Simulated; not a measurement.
## Bethe-Salpeter calculation for KBaBr2F (perovskite-derived) (P4/mmm)

Wanted: the optical gap of KBaBr2F (perovskite-derived) (P4/mmm), as against its quasiparticle gap.

Method: G0W0 and the Bethe-Salpeter equation on PBE, plane waves, PAW.

### 1. The structure

The structure is tetragonal, space group P4/mmm (No. 123). The conventional cell has a = 6.412 Å, b = 6.412 Å, c = 4.902 Å, α = 90.00°, β = 90.00°, γ = 90.00°. Nearest to K lie 8 Br at 4.04 Å. Nearest to Ba lie 2 F at 2.45 Å and 4 Br at 3.21 Å. Nearest to Br lie 2 Ba at 3.21 Å and 4 K at 4.04 Å. F has 2 Ba at 2.45 Å nearest. It derives from KBaF3. Farther neighbours and most contacts between anions are not listed.

As a file:

```cif
data_structure
_symmetry_space_group_name_H-M 'P4/mmm'
_symmetry_Int_Tables_number 123
_cell_length_a 6.4119
_cell_length_b 6.4119
_cell_length_c 4.9019
_cell_angle_alpha 90.000
_cell_angle_beta 90.000
_cell_angle_gamma 90.000
_cell_volume 201.53
loop_
_atom_site_label
_atom_site_type_symbol
_atom_site_symmetry_multiplicity
_atom_site_Wyckoff_symbol
_atom_site_fract_x
_atom_site_fract_y
_atom_site_fract_z
_atom_site_occupancy
K1 K 1 a 0.00000 0.00000 0.00000 1
Ba1 Ba 1 d 0.50000 0.50000 0.50000 1
Br1 Br 2 e 0.00000 0.50000 0.50000 1
F1 F 1 c 0.50000 0.50000 0.00000 1
```

The structure was relaxed with PBE. The runs that relaxed it are not among those shown. Spin-orbit coupling is left out unless a step names it. The default PAW set here is soft_2. Its files were made with PBE.

### 2. G0W0 for the gap opening

G0W0 replaces the xc potential by the self-energy, built once from these orbitals. Only a window of levels is corrected, while the sums run over the empty bands that the input names.

This step: G0W0 on PBE, plane waves, PAW.

Contents of input.yaml:

```yaml
crystal:
  lattice:
    - [6.4119189133, 0.0, 0.0]
    - [0.0, 6.4119189133, 0.0]
    - [0.0, 0.0, 4.9018943281]
  atoms:
    - { symbol: K, position: [0.0, 0.0, 0.0] }
    - { symbol: Ba, position: [0.5, 0.5, 0.5] }
    - { symbol: Br, position: [0.0, 0.5, 0.5] }
    - { symbol: F, position: [0.5, 0.5, 0.0] }
    - { symbol: Br, position: [0.5, 0.0, 0.5] }
kpoints:
  mp_grid: { grid: [2, 2, 4] }
hamiltonian:
  xc: pbe
scf:
  occupations: { method: fixed }
gw:
  n_empty_bands: 601
  ecut_chi: 120.0
  qp_bands: [v2, c2]
  qp_kpoints: band_edges
  screening: { model: contour_deformation }
```

Run with:

```
$ dft run input.yaml --threads 4 --pin off --max-ram 17510MiB --backend cpu --events-out ev --progress --plain --runs-dir out
```

Numbers of over 12 decimals in the logs are rounded to 6 here.

What it wrote:

```text
Engine: dft, aarch64-unknown-linux-gnu
Pseudopotentials: kind: paw
Pseudopotential: K, paw, valence charge 9, recommended cutoff 420 eV (normal), K.paw
Pseudopotential: Ba, paw, valence charge 10, recommended cutoff 420 eV (normal), Ba.paw
Pseudopotential: Br, paw, valence charge 7, recommended cutoff 420 eV (normal), Br.paw
Pseudopotential: F, paw, valence charge 7, recommended cutoff 420 eV (normal), F.paw
Functional definition: PBE
  parameter kappa = 0.804
  parameter beta = 0.066725
  exchange = pbe_x(kappa = kappa, mu = beta*pi^2/3)
  correlation = pbe_c(beta = beta)
Crystal: 5 atoms, lattice volume = 201.530 Å³
Basis set: ecut = 420 eV, 3957 PW (Γ)
Bands: 25, of which v1, the nominal top of the filled ones, is band 20 counted from 1 (19 counted from 0)
Symmetry: 16 space group operations
Space group: P4/mmm (ITA 123), of the structure as read, at distance tolerance 5.9e-5 Å
k-points: 9 of 16
Non-local potential: K, projectors of the file, l = 0: 3, l = 1: 2, l = 2: 2
Non-local potential: Ba, projectors of the file, l = 0: 3, l = 1: 2, l = 2: 2, l = 3: 2
Non-local potential: Br, projectors of the file, l = 0: 2, l = 1: 2, l = 2: 2
Non-local potential: F, projectors of the file, l = 0: 2, l = 1: 2, l = 2: 1
PAW form: soft (Blöchl's): semilocal exchange-correlation on the pseudo side does not see the compensation charge
PAW one-centre angular grid: K, 110 points (default); XC on 64 Gauss nodes
PAW one-centre angular grid: Ba, 194 points (default); XC on 64 Gauss nodes
PAW one-centre angular grid: Br, 110 points (default); XC on 64 Gauss nodes
PAW one-centre angular grid: F, 110 points (default); XC on 64 Gauss nodes
[...]
k-point 8: bands = [... 16 lower, -0.2902, 0.2544, 0.2544, 0.5982, 6.1344, 7.1369, 7.3251, 7.3251, ... 1 higher]
--- G₀W₀: contour deformation, 6 samples at zero and on the imaginary axis and 1 off it, 16 q-points, 601 empty bands' worth ---
  eigenvalues of the whole cell's RPA ε∞ on this k-mesh (on a slab, of 1 + 4πα/V) = 2.1346, 2.4897, 2.4897; static W/v taken at q = 0 is 0.409671
  bands read: the sum over 621 bands ends inside a degenerate multiplet in 1 slot, whose members it reads at an even weight; the widest, k=0: bands 621 to 622 (counted from 1) at 1/2 each
  gw.qp_kpoints: band_edges: 9 of 9 stored k-points solved, in 1 pass; an edge of the gap read off the rows below is read off those points alone
    ik  band        ε_KS         Σx   Σc(E_QP)       V_xc       Z   E_QP_lin       E_QP  E_QP is
     0    19      0.5109   -19.7395     2.0696   -15.8555  0.7945    -1.3582    -1.3035  root
     0    20      0.5933   -19.1035     2.1089   -15.1445  0.7902    -1.3181    -1.2568  root
     0    21      4.4204    -3.1279    -2.7277    -6.4573  0.8612     5.0256     5.0221  root
     0    22      5.9093    -4.3544    -3.2101    -8.4954  0.8450     6.8498     6.8403  root
     1    19      0.5235   -19.7524     2.0601   -15.8798  0.7947    -1.3433    -1.2890  root
     1    20      0.5235   -19.7524     2.0601   -15.8798  0.7947    -1.3433    -1.2890  root
     1    21      5.0897    -3.6127    -2.7894    -7.0523  0.8559     5.7444     5.7399  root
     1    22      6.0854    -4.5343    -3.2741    -8.7620  0.8429     7.0491     7.0390  root
[...]
8    19      0.2544   -20.3802     2.7250   -15.7816  0.7819    -1.6871    -1.6192  root
     8    20      0.5982   -19.1506     2.0296   -15.3146  0.7910    -1.2646    -1.2082  root
     8    21      6.1344    -2.5479    -2.8265    -6.0912  0.8587     6.8570     6.8512  root
     8    22      7.1369    -3.1883    -2.9518    -7.0674  0.8552     8.0743     8.0643  root
[key lines of the parts left out:]
SCF converged after 6 iterations
Free energy (F): -13871.185754 eV
Fermi energy:    0.598179 eV
```

Wall time 3.5 min (4 threads of Arm Neoverse V1, shared host); peak memory 3 GiB.

Reading the cycles: dr2 is the Hartree energy of the density residual (eV), the measure of convergence; HF is the Harris–Foulkes estimate of the energy, which meets the free energy F at convergence.

Numbers from this step:

```yaml
bands_summed: 621
rpa_eps_infinity_on_this_mesh_eigenvalues: 2.135, 2.490, 2.490
plane_waves_in_the_screening_matrix: 613
q_points_in_the_mesh: 16
g0w0_gap_on_the_mesh: 6.230 eV
k_of_the_valence_top: -0.5, -0.5, -0.5
k_of_the_conduction_bottom: 0, 0, 0
starting_gap_on_the_mesh: 3.822 eV
z_at_the_valence_top: 0.7910
z_at_the_conduction_bottom: 0.8612
least_direct_g0w0_gap_on_the_computed_points: 6.279 eV
```

The gap on the mesh goes from 3.82 eV to 6.23 eV, a correction of +2.41 eV. Between the two edge states, bare exchange in place of the xc potential would open the gap by 7.17 eV, and correlation takes back 4.76 eV.

The least gap on the mesh changes by +2.408 eV and the levels at the start's least direct gap part by 2.452 eV; the latter is taken as a rigid shift (scissors) of the empty bands in the next step.

### 3. Excitons and spectrum

Optical absorption needs the electron-hole interaction, solved here in a basis of vertical transitions on the mesh. The screening is rebuilt for this mesh, statically, with 327 empty bands and 150 eV, which need not match the G0W0 run that gave the shift.

This step: Bethe-Salpeter equation with static RPA screening on PBE, plane waves, PAW.

input.yaml, the sections that differ from step 2:

```yaml
gw:
  n_empty_bands: 327
  ecut_chi: 150
  qp_bands: [v1, c1]
  qp_kpoints: []
  bse:
    transition_bands: [v9, c5]
    qp_source: scissors
    spin: both
    broadening: 0.1
    e_max: 11
    de: 0.1
    n_excitons: 12
    scissors: 2.452
# crystal, kpoints, hamiltonian, scf: as in step 2
```

What it wrote:

```text
[...]
Crystal: 5 atoms, lattice volume = 201.530 Å³
Basis set: ecut = 420 eV, 3957 PW (Γ)
Bands: 25, of which v1, the nominal top of the filled ones, is band 20 counted from 1 (19 counted from 0)
[... 1 set-up line left out ...]
[...]
k-points: 9 of 16
[...]
SCF iter   1: F=—  HF=-13871.187118 eV  |F-HF|=—  |Δ(HF+E_count)|=         —  Δρ=1.23e-3  dr2=5.39e-3  ethr=1.77e-3  ⟨swp⟩=5.6  Hψ=1042  notcnv=0  defer=23
[...]
SCF iter   6: F=-13871.185754 eV  HF=-13871.185754 eV  |F-HF|=6.34e-8  |Δ(HF+E_count)|=   8.63e-7  Δρ=5.15e-6  dr2=8.24e-8  ethr=2.50e-10  ⟨swp⟩=10.7  Hψ=1415  notcnv=0
SCF 1 converged in 6 iterations: F = -13871.185754 eV  dr2 = 8.24e-8
[...]
NSCF: frozen V_eff on 9 k-points
G₀W₀ screening: q 1/9
[... further progress lines ...]
BSE kernel: spin channel 1/2
BSE solve: spin channel 1/2
BSE kernel: spin channel 2/2
BSE solve: spin channel 2/2
SCF converged after 6 iterations
Free energy (F): -13871.185754 eV
[...]
Internal energy: -13871.185754 eV  (E = F + TS)
E sigma→0 (E₀):  -13871.185754 eV
Fermi energy:    0.598179 eV
[...]
--- Band table (eV; the first three rows and the last of 9) ---
  k-point 0: bands = [... 16 lower, 0.4765, 0.5109, 0.5109, 0.5933, 4.4204, 5.9093, 6.7846, 7.2143, ... 1 higher]
  k-point 1: bands = [... 16 lower, 0.1929, 0.3886, 0.5235, 0.5235, 5.0897, 6.0854, 7.1025, 7.1025, ... 1 higher]
  k-point 2: bands = [... 16 lower, 0.0878, 0.2033, 0.5364, 0.5364, 6.1658, 6.3093, 6.9942, 6.9942, ... 1 higher]
  k-point 8: bands = [... 16 lower, -0.2902, 0.2544, 0.2544, 0.5982, 6.1344, 7.1369, 7.3251, 7.3251, ... 1 higher]
--- G₀W₀: static screening alone, 16 q-points, 327 empty bands' worth ---
[...]
no quasiparticle row is asked (gw.qp_kpoints: []): no self-energy is formed
--- BSE, the full Hamiltonian: transition bands 12..25 (1-based), QP source scissors Δ = 2.4520 eV, η = 0.1000 eV ---
  direct gap over the transition bands E_g = 6.2790 eV
  independent-particle ε₂ (isotropic): the first peak in photon energy that reaches 0.5 of the largest value on the photon grid stands at 8.4000 eV
  singlet: D = 720 transitions (at most N_k N_v N_c = 16·9·5), matrices of 0.53 MB by symmetry, their asymmetry as assembled 4.96e-18
    solver: dense (720 poles)
    ε₂ (isotropic): the first peak in photon energy that reaches 0.5 of the largest value on the photon grid stands at 5.1000 eV
    lowest excitons Ω (binding E_g − Ω): Ω1 = 5.0499 eV (1.2292 eV) Ω2 = 5.1282 eV (1.1508 eV) Ω3 = 5.1282 eV (1.1508 eV)
  triplet (exchange-off; dark — its exciton energies are the physical product): D = 720 transitions (at most N_k N_v N_c = 16·9·5), matrices of 0.53 MB by symmetry, their asymmetry as assembled 4.96e-18
    solver: dense (720 poles)
[...]
```

The job ended after 55 s (4 threads; peak memory 1.4 GiB).

bse_excitons_triplet.tsv:

```text
# bse excitons: channel = triplet (dark — its exciton energies are the physical product), n_excitons = 12 (ranked ascending in energy_ev)
# transition_bands = [12, 25] (1-based inclusive; [v9, c5]), kernel dimension D = 720 (at most N_k N_v N_c = 16 x 9 x 5), memory of the matrices that symmetry leaves = 526144 bytes
# qp_source = scissors, shift_ev = 2.452000
# broadening_ev = 0.100000
# hamiltonian = full (excitation and de-excitation coupled)
# exchange_cutoff = none
# solver = dense
# direct_gap_ev = 6.279041
# matrix_asymmetry = 4.961528e-18
# rank	energy_ev	weight_ang2	binding_ev
1	4.984350	0.000000e0	1.294691
2	5.062038	1.940500e0	1.217003
3	5.062038	1.940500e0	1.217003
4	5.095402	1.181551e0	1.183639
5	5.367514	3.649731e-1	0.911527
6	5.367514	3.649731e-1	0.911527
7	5.732134	9.104872e-2	0.546907
8	6.021271	7.170548e-1	0.257770
9	6.021271	7.170548e-1	0.257770
10	6.034000	0.000000e0	0.245040
11	6.088016	0.000000e0	0.191025
12	6.088016	0.000000e0	0.191025
```

This step gave:

```yaml
rpa_eps_infinity_on_this_mesh_eigenvalues: 2.133, 2.488, 2.488
lowest_singlet_exciton: 5.050 eV
binding_of_the_lowest_state_below_the_direct_gap: 1.229 eV
first_strong_exciton_over_a_fiftieth_of_the_strongest_listed: 5.128 eV
direct_gap_of_the_transition_levels: 6.279 eV
transitions_in_the_window: 720
lowest_triplet_exciton: 4.984 eV
triplet_binding: 1.295 eV
```

The binding is 1.0 times the screened Coulomb term of one mesh cell (1.17 eV), so it is not shown settled.

The lowest singlet stands at 5.050 eV, 1.229 eV under the least direct gap on its mesh.

Singlet. Lines of the exciton spectrum (strongest = 100):

```tsv
position (eV)	lines merged	label	weight, relative
5.050	1	binding 1.229 eV	0.0
5.128	2	binding 1.151 eV	100
5.188	1	binding 1.091 eV	31
5.568	2	binding 0.711 eV	25
5.741	1	binding 0.538 eV	2.9
6.047	2	binding 0.232 eV	30
6.074	1	binding 0.205 eV	0.0
6.096	2	binding 0.184 eV	0.0
```

Labels count from the least direct gap. A state built on deeper or higher bands can be bound though it lies near or above that gap.

The ε₂ has structure finer than the step of the table below, so its rows give means over 0.5 eV, whole bins alone (the curve runs from 0 to 11 eV). Peaks (eV: height): BSE xx=yy 5.10: 4.69, 6.20: 2.04, 7.00: 3.63, 7.40: 3.88; BSE zz 5.20: 3.05, 7.10: 2.49, 7.30: 3.30, 7.80: 1.90; no interaction, no local fields xx=yy 7.00: 1.67, 8.40: 3.12, 9.30: 5.44; no interaction, no local fields zz 8.30: 1.59, 8.90: 3.16, 9.40: 2.82, 10.30: 1.65.

Lorentzian half-width 0.1 eV; transition window only. Limits: finite bands, cutoff and mesh; no spin-orbit coupling; coarse k mesh; exciton not shown settled in the k mesh. ε₂ against photon energy; means over each step:

```tsv
photon energy (eV)	BSE xx=yy	BSE zz	no interaction, no local fields xx=yy	no interaction, no local fields zz
0.5	0.00197	0.00109	8.4e-4	4.9e-4
1.0	0.00412	0.00227	0.00172	0.00101
1.5	0.00667	0.00366	0.00268	0.00157
2.0	0.00996	0.00543	0.00378	0.00221
2.5	0.0146	0.00789	0.00509	0.00297
3.0	0.0219	0.0117	0.00674	0.00392
3.5	0.0350	0.0184	0.00890	0.00516
4.0	0.0654	0.0335	0.0119	0.00687
4.5	0.192	0.0916	0.0165	0.00947
5.0	2.18	1.13	0.0245	0.0140
5.5	1.33	0.710	0.0427	0.0245
6.0	1.45	0.504	0.176	0.101
6.5	1.86	0.702	0.570	0.401
7.0	2.74	1.62	0.960	0.184
7.5	2.79	2.05	0.609	0.664
8.0	1.48	0.934	1.82	0.738
8.5	0.539	1.10	2.56	1.27
9.0	0.394	0.588	3.88	2.39
9.5	0.115	0.158	3.36	1.97
10.0	0.0428	0.0656	1.16	0.899
10.5	0.0263	0.0279	0.307	1.05
```

### 4. What came out

```
direct gap of the transition levels                            : 6.279 eV
lowest singlet exciton                                         : 5.050 eV (not shown settled in the k mesh)
binding of the lowest state below the direct gap               : 1.229 eV (not shown settled in the k mesh)
first strong exciton (over a fiftieth of the strongest listed) : 5.128 eV (not shown settled in the k mesh)
lowest triplet exciton                                         : 4.984 eV (not shown settled in the k mesh)
BSE settings                                                   : 2×2×4 mesh, bands v9 to c5, scissors 2.452 eV, screening to 150 eV, broadening 0.1 eV
known limits                                                   : not at the basis limit; no spin-orbit coupling; coarse k mesh
```

The lowest singlet lies at 5.050 eV, 1.229 eV below the direct gap of 6.279 eV; it is dark (under 2 % of the strongest listed), and the first strong state is at 5.128 eV. The lowest triplet lies 66 meV below the lowest singlet, which need not be its partner. Averaged over the axes and within the window, the tallest peak of ε₂ lies at 9.3 eV without the electron-hole interaction and at 5.1 eV with it (not always the same feature), and its height goes from 4.4 to 3.7; the share of the area under ε₂ that lies below the direct gap goes from 2 % (broadening alone) to 33 %. One cell of this mesh carries a screened Coulomb term of about 1.17 eV (Madelung constant of a cube times e² over ε∞ and the supercell's size, a rough estimate for this lattice), and the binding is 1.0 times that, so much of it may be the mesh's own, and it is not shown settled. A rigid shift treats all transitions alike. In the G0W0 table the openings from the upper filled bands to the empty bands at the same k run from +2.42 to +2.98 eV (median +2.64), where the shift is +2.45 eV, so peaks stand off by such differences. Screening is static and electronic alone, with no phonons, and the spectrum holds only transitions inside the band window. The 2×2×4 mesh is coarse for this cell (its supercell is 13 Å along the shortest edge). The RPA ε∞ on it, from the PBE start, is 2.13 and 2.49; such meshes misread the long-range screening, most where the gap is narrow. The many-body steps are scalar-relativistic: spin-orbit coupling is not in them.

[Paths, hosts, dates, memory and timing lines, banners, echoed tables and standing remarks are left out of the program output.]

[Logs are printed without paths, hosts, clocks, repeated set-up lines and the standing remarks that a program may print on its own settings, such as how far it seeks lower states.]

[Runs of the session that timed out or met a known fault of the program may be left out.]

[Cells called generated may have been cut or substituted from an entry of the Crystallography Open Database or the Materials Project.]

[Hosts, paths, dates, database ids (printed as entryN), source tags and the programs' standing remarks are cut or masked in the printed files.]
